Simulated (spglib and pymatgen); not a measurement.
## Sm₄(ErS₂)₁₁ in C2/m

```cif
data_Er22S44Sm8
_chemical_formula_sum 'Sm8 Er22 S44'
_space_group_name_H-M_alt 'C2/m'
_space_group_IT_number 12
_space_group_name_Hall '-C 2y'
_cell_length_a 38.95067
_cell_length_b 3.92304
_cell_length_c 11.31452
_cell_angle_alpha 90.000
_cell_angle_beta 91.257
_cell_angle_gamma 90.000
loop_
_atom_site_label
_atom_site_type_symbol
_atom_site_symmetry_multiplicity
_atom_site_Wyckoff_symbol
_atom_site_fract_x
_atom_site_fract_y
_atom_site_fract_z
_atom_site_occupancy
Sm1 Sm 4 i 0.10430 0.00000 0.01200 1
Sm2 Sm 4 i 0.36710 0.00000 0.34620 1
Er1 Er 4 i 0.29830 0.50000 0.05770 1
Er2 Er 4 i 0.46170 0.00000 0.27200 1
Er3 Er 4 i 0.15760 0.50000 0.30260 1
Er4 Er 4 i 0.26430 0.00000 0.35210 1
Er5 Er 4 i 0.06930 0.00000 0.35950 1
Er6 Er 2 a 0.00000 0.00000 0.00000 1
S1 S 4 i 0.08810 0.00000 0.75220 1
S2 S 4 i 0.18800 0.00000 0.69200 1
S3 S 4 i 0.28000 0.00000 0.59000 1
S4 S 4 i 0.44600 0.00000 0.49550 1
S5 S 4 i 0.13430 0.00000 0.45620 1
S6 S 4 i 0.09300 0.50000 0.21000 1
S7 S 4 i 0.45230 0.00000 0.03150 1
S8 S 4 i 0.35170 0.00000 0.09210 1
S9 S 4 i 0.16800 0.00000 0.15080 1
S10 S 4 i 0.00780 0.00000 0.23900 1
S11 S 4 i 0.25500 0.00000 0.11950 1
```

Q: Decompose the zone-centre vibrations into irreducible representations and say which are IR or Raman active.

A: Point group 2/m, 37 atoms in the primitive cell, 111 modes. Γ = 36Ag + 18Bg + 19Au + 38Bu. Acoustic: Au + 2Bu. IR active: 18Au + 36Bu. Raman active: 36Ag + 18Bg. Silent: none. (Labels as in phonopy's character tables, standard setting.)

Q: Which tensor components does the point group allow?

A: 
```
Quantity                                                                                                    Result
------------------------  ----------------------------------------------------------------------------------------
Point group                                                                                                    2/m
Centre of inversion                                                                                            yes
Chiral (Sohncke) group                                                                                          no
Spontaneous polarisation                                                                                 forbidden
Dielectric tensor                                                       4 independent; non-zero ε11, ε22, ε33, ε13
Piezoelectric tensor                                                                                      all zero
Elastic tensor            13 independent; non-zero C11, C12, C13, C15, C22, C23, C25, C33, C35, C44, C46, C55, C66
```

(Cartesian frame: b along y, a along x; Voigt indices.)

Coordinates from mp-1203078 of the Materials Project (computed, not measured). Analysis: spglib and pymatgen, 0.01 Å.
